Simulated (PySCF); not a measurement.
Gas-phase reaction: TiCl₃NH₂ + HCl → TiCl₄.NH₃

Computed with PySCF and rigid-rotor harmonic-oscillator thermochemistry at 1 bar. † marks an energy on the PBE0/def2-TZVP geometry and frequencies; other levels use their own. MP2 freezes the core. All species are closed-shell singlets. Adducts (TiCl₄.NH₃) have no counterpoise correction, and HF, PBE, BLYP, B3LYP and PBE0 lack dispersion. TiCl₃NH₂, TiCl₄.NH₃: computed as isolated molecules; such fragments, hydroxides, amides, oligomers or adducts are transient or little studied in the gas. MP2 isn't extrapolated to the basis-set limit.

| level | ΔH°(298 K), kJ |
|---|---|
| BLYP/def2-TZVP† | -97 |
| MP2/def2-SVP† | … |
| MP2/def2-TZVPP† | -129 |
| PBE0/def2-TZVP | … |
| LDA/def2-TZVP† | -151 |
| ωB97X-V/def2-TZVP† | … |

**Question.** Fill in the missing entries.

**Answer.** 
- MP2/def2-SVP†, ΔH°(298 K), kJ: -140
- PBE0/def2-TZVP, ΔH°(298 K), kJ: -119
- ωB97X-V/def2-TZVP†, ΔH°(298 K), kJ: -120
